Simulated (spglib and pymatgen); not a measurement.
Given:

```
Pr5Ge3C
1.0
    8.91750     0.00000     0.00000
   -4.45875     7.72278     0.00000
    0.00000     0.00000     6.85758
Pr Ge C
10 6 2
Direct
  0.33333   0.66667   0.50000
  0.66667   0.33333   0.50000
  0.66667   0.33333   0.00000
  0.33333   0.66667   0.00000
  0.77770   0.00000   0.25000
  0.22230   0.00000   0.75000
  0.77770   0.77770   0.75000
  0.22230   0.22230   0.25000
  0.00000   0.77770   0.25000
  0.00000   0.22230   0.75000
  0.40966   0.00000   0.25000
  0.59034   0.00000   0.75000
  0.40966   0.40966   0.75000
  0.59034   0.59034   0.25000
  0.00000   0.40966   0.25000
  0.00000   0.59034   0.75000
  0.00000   0.00000   0.50000
  0.00000   0.00000   0.00000
```

Determine the space group and list the independent atoms.

Hexagonal, point group 6/mmm, Pearson symbol hP18; the primitive cell holds 18 atoms. Sites, in one of the equivalent choices of origin:

Space group P6₃/mcm (No. 193); a = 8.9175 Å, b = 8.9175 Å, c = 6.8576 Å, α = 90.00°, β = 90.00°, γ = 120.00°

```json
[
 {"atom": "Pr", "site": "4d", "symmetry": "3.2", "x": "0.3333", "y": "0.6667", "z": "0.0000"},
 {"atom": "Pr", "site": "6g", "symmetry": "m2m", "x": "0.2223", "y": "0.2223", "z": "0.2500"},
 {"atom": "Ge", "site": "6g", "symmetry": "m2m", "x": "0.5903", "y": "0.5903", "z": "0.2500"},
 {"atom": "C", "site": "2b", "symmetry": "-3.m", "x": "0.0000", "y": "0.0000", "z": "0.0000"}
]
```

Coordinates from mp-1105708 of the Materials Project (computed, not measured). (spglib and pymatgen; tolerance 0.01 Å.)
